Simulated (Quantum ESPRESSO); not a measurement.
CsPbI3, space group Pm-3m (No. 221):

```yaml
crystal:
  lattice:
    - [6.27514, 0.00000, 0.00000]
    - [0.00000, 6.27514, 0.00000]
    - [0.00000, 0.00000, 6.27514]
  atoms:
    - { symbol: Cs, position: [0.50000, 0.50000, 0.50000] }
    - { symbol: Pb, position: [0.00000, 0.00000, 0.00000] }
    - { symbol: I, position: [0.00000, 0.00000, 0.50000] }
    - { symbol: I, position: [0.50000, 0.00000, 0.00000] }
    - { symbol: I, position: [0.00000, 0.50000, 0.00000] }
```
The geometry is a computed Materials Project entry, not a measured one. It is CsPbI3 in Pm-3m. Stability against distortions was not tested.

```json
[
 {"site": "Cs", "Wyckoff letter": "b", "site symmetry": "m-3m"},
 {"site": "Pb", "Wyckoff letter": "a", "site symmetry": "m-3m"},
 {"site": "I", "Wyckoff letter": "d", "site symmetry": "4/mmm"}
]
```

Cores are frozen. I had no test against all-electron runs. Spin–orbit coupling is left out, a limit on I.

Where does symmetry force the field gradient to vanish or to be axial, and what does PBE PAW (JTH datasets; density from pw.x of a modified build of Quantum ESPRESSO, gradients reconstructed from it by a script) give?


| site | by symmetry | Vzz (a.u.) | η_Q |
|---|---|---|---|
| Cs | vanishes (cubic site) | 0 | – |
| Pb | vanishes (cubic site) | 0 | – |
| I | axial, η = 0 (an axis of order 3 or more) | 3.357 | 0.00 |
